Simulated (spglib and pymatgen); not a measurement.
A powder of Ca(As$_{2}$Rh$_{3}$)$_{2}$ is hexagonal.

Simulated powder pattern, Cu Kα, λ = 1.54184 Å (kinematic, ideal powder, no thermal factors, no anomalous dispersion; the 18 strongest lines at most, above 1 %, up to 2θ = 90°):

| 2θ (°) | I/Imax (%) |
|---|---|
| 14.13 | 32 |
| 27.58 | 12 |
| 34.33 | 16 |
| 37.29 | 100 |
| 37.99 | 27 |
| 43.32 | 21 |
| 45.19 | 78 |
| 48.19 | 28 |
| 49.90 | 9.0 |
| 50.45 | 30 |
| 62.95 | 11 |
| 64.86 | 8.7 |
| 66.79 | 11 |
| 72.34 | 20 |
| 80.80 | 21 |
| 82.60 | 9.2 |
| 84.76 | 8.3 |
| 87.83 | 11 |

**Question.** Assign Miller indices and find the cell.

**Answer.** Centring P, a = 7.2354 Å, b = 7.2354 Å, c = 3.7764 Å, α = 90.00°, β = 90.00°, γ = 120.00°. Lines: 14.13° (1 0 -1 0), 27.58° (1 0 -1 1), 34.33° (1 1 -2 1), 37.29° (2 0 -2 1), 37.99° (2 1 -3 0), 43.32° (3 0 -3 0), 45.19° (2 1 -3 1), 48.19° (0002), 49.90° (3 0 -3 1), 50.45° (2 2 -4 0), 62.95° (2 1 -3 2), 64.86° (3 2 -5 0), 66.79° (3 0 -3 2), 72.34° (2 2 -4 2), 80.80° (5 0 -5 1), 82.60° (2 0 -2 3), 84.76° (3 2 -5 2), 87.83° (2 1 -3 3). The structure behind the pattern has space group P-6m2 (No. 187); the lines alone need not fix it.

Coordinates from mp-16044 of the Materials Project (computed, not measured). Worked out with spglib and pymatgen to 0.01 Å.
